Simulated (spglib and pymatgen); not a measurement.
# PdPtF$_{6}$ in R-3

Space group R-3, hexagonal axes (No. 148); a = b = 5.0378 Å, c = 14.2430 Å, α = β = 90.00°, γ = 120.00°

| atom | site | symmetry | x | y | z |
|---|---|---|---|---|---|
| Pd | 3a | -3. | 0.0000 | 0.0000 | 0.0000 |
| Pt | 3b | -3. | 0.0000 | 0.0000 | 0.5000 |
| F | 18f | 1 | 0.0116 | 0.3566 | 0.0868 |

All Pt atoms are moved by 0.15 Å along [010], the rest is kept.

Q: Give the symmetry of the changed crystal and its independent sites.

A: Triclinic, point group 1 (order 1, from 6), Pearson symbol aP8. Sites in one of the equivalent settings:

Space group P1 (No. 1); a = b = 5.0378 Å, c = 5.5678 Å, α = β = 63.10°, γ = 60.00°

| atom | site | symmetry | x | y | z |
|---|---|---|---|---|---|
| Pd | 1a | 1 | 0.0000 | 0.0000 | 0.0000 |
| Pt | 1a | 1 | 0.5000 | 0.4702 | 0.5000 |
| F | 1a | 1 | 0.4317 | 0.0984 | 0.7397 |
| F | 1a | 1 | 0.5683 | 0.9016 | 0.2603 |
| F | 1a | 1 | 0.7302 | 0.4317 | 0.7397 |
| F | 1a | 1 | 0.2698 | 0.5683 | 0.2603 |
| F | 1a | 1 | 0.0984 | 0.7302 | 0.7397 |
| F | 1a | 1 | 0.9016 | 0.2698 | 0.2603 |

Structure: Materials Project mp-8547, relaxed with DFT. By spglib and pymatgen, symprec 0.01 Å.
